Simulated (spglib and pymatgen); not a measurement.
Simulated powder pattern, Cu Kα1, λ = 1.54056 Å (kinematic, ideal powder, no thermal factors, no anomalous dispersion; the 14 strongest lines at most, above 1 %, up to 2θ = 90°):

```
2θ (°)  I/Imax (%)
------  ----------
22.19           23
22.41          100
31.07           14
31.54           56
34.15           41
35.49           15
40.47           15
41.66           14
44.25           11
53.11           29
53.92           26
54.08           25
57.01           17
64.31           11
```

Question: Pick the candidate that matches the pattern.
(A) VBiO4, Pbcn (No. 60), a = 5.1089 Å, b = 12.0557 Å, c = 5.3716 Å, α = β = γ = 90.00°
(B) TiV4Si3, I4/mcm (No. 140), a = b = 9.5400 Å, c = 4.7162 Å, α = β = γ = 90.00°
(C) V2PbO6, C2/m (No. 12), a = 15.9123 Å, b = 3.6623 Å, c = 9.4587 Å, α = γ = 90.00°, β = 109.31°
(D) TiVO4, P2₁/c (No. 14), a = 7.4469 Å, b = 4.7106 Å, c = 9.7620 Å, α = γ = 90.00°, β = 128.98°

Answer: D, TiVO4, P2₁/c (No. 14), a = 7.4469 Å, b = 4.7106 Å, c = 9.7620 Å, α = γ = 90.00°, β = 128.98°

Other candidates: TiV4Si3, DFT-relaxed, Materials Project mp-1189475; VBiO4, DFT-relaxed, Materials Project mp-540864; V2PbO6, DFT-relaxed, Materials Project mp-21126.

Coordinates from mp-1191211 of the Materials Project (computed, not measured). Worked out with spglib and pymatgen to 0.01 Å.
